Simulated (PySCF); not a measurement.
Gas-phase reaction: (CH3)2Si + Si(CH3)4 ⇌ 2 (CH3)3Si

Energies from PySCF (xtb for GFN2), thermal terms from the rigid-rotor harmonic-oscillator model, ideal gas at 1 bar. † marks an energy on the PBE0/def2-TZVP geometry and frequencies; other levels use their own. Open shells (unrestricted): (CH3)3Si (multiplicity 2); the rest are closed-shell singlets. GFN2 has no spin-polarisation term. (CH3)2Si, (CH3)3Si: computed as isolated molecules; such fragments, hydroxides, amides, oligomers or adducts are transient or little studied in the gas.

GFN2-xTB gives ΔH°(298 K) = 168 kJ.

Problem. What do PBE0/def2-TZVP, BLYP/def2-TZVP†, PBE/def2-TZVP† give?

Solution. PBE0/def2-TZVP: 89 kJ; BLYP/def2-TZVP†: 107 kJ; PBE/def2-TZVP†: 92 kJ. For scale, ΔH°(298 K) is 168 kJ at this level, 138 kJ at ωB97M-V/def2-TZVP†, and runs from 46 to 168 kJ over the 18 levels computed († marks an energy on the PBE0/def2-TZVP geometry).
